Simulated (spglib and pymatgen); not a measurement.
Simulated powder pattern, Fe Kα, λ = 1.93735 Å (kinematic, ideal powder, no thermal factors, no anomalous dispersion; the 14 strongest lines at most, above 1 %, up to 2θ = 90°):

```
2θ (°)  I/Imax (%)
------  ----------
21.25           13
40.71          100
43.28           29
44.56           13
50.34           35
50.39           25
51.53           82
62.49           19
68.52           15
79.05           10
84.25           17
84.29           12
88.03           12
88.13           12
```

Which structure gives this pattern?
(A) YN, Fm-3m (No. 225), a = b = c = 4.8967 Å, α = β = γ = 90.00°
(B) Y3Ge4, Cmcm (No. 63), a = 4.0723 Å, b = 10.6667 Å, c = 14.2658 Å, α = β = γ = 90.00°
(C) YPd, Cmcm (No. 63), a = 3.7351 Å, b = 10.5073 Å, c = 4.5550 Å, α = β = γ = 90.00°
(D) YSi, Cmcm (No. 63), a = 4.2866 Å, b = 10.5676 Å, c = 3.8337 Å, α = β = γ = 90.00°

C, YPd, Cmcm (No. 63), a = 3.7351 Å, b = 10.5073 Å, c = 4.5550 Å, α = β = γ = 90.00°

Other candidates: Y3Ge4, DFT-relaxed, Materials Project mp-17381; YSi, DFT-relaxed, Materials Project mp-9972; YN, DFT-relaxed, Materials Project mp-2114.

Structure: Materials Project mp-1066136, relaxed with DFT. By spglib and pymatgen, symprec 0.01 Å.
